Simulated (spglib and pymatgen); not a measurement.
## Rb2NaDyCl6: one structure

Space group Fm-3m (No. 225); a = 10.611 Å, b = 10.611 Å, c = 10.611 Å, α = 90.00°, β = 90.00°, γ = 90.00°

```csv
atom,site,symmetry,x,y,z
Rb,8c,-43m,0.2500,0.2500,0.2500
Na,4b,m-3m,0.5000,0.5000,0.5000
Dy,4a,m-3m,0.0000,0.0000,0.0000
Cl,24e,4m.m,0.0000,0.0000,0.2463
```

**Question.** Treat the ions as point charges Rb +1, Na +1, Dy +3, Cl -1: what are the Madelung potentials and the lattice sum per formula unit?

**Answer.** Ewald energy -72.68 eV per Rb2NaDyCl6 (-7012 kJ/mol). Potentials: Rb (8c) -7.31 V, Na (4b) -11.69 V, Dy (4a) -21.92 V, Cl (24e) 8.88 V (zero of potential: the cell average). This is the point-charge term alone, without repulsion, polarisation or covalency.

The structure is the DFT-relaxed one (GGA, GGA+U or r2SCAN) of Materials Project entry mp-1114023. Worked out with spglib and pymatgen to 0.01 Å.
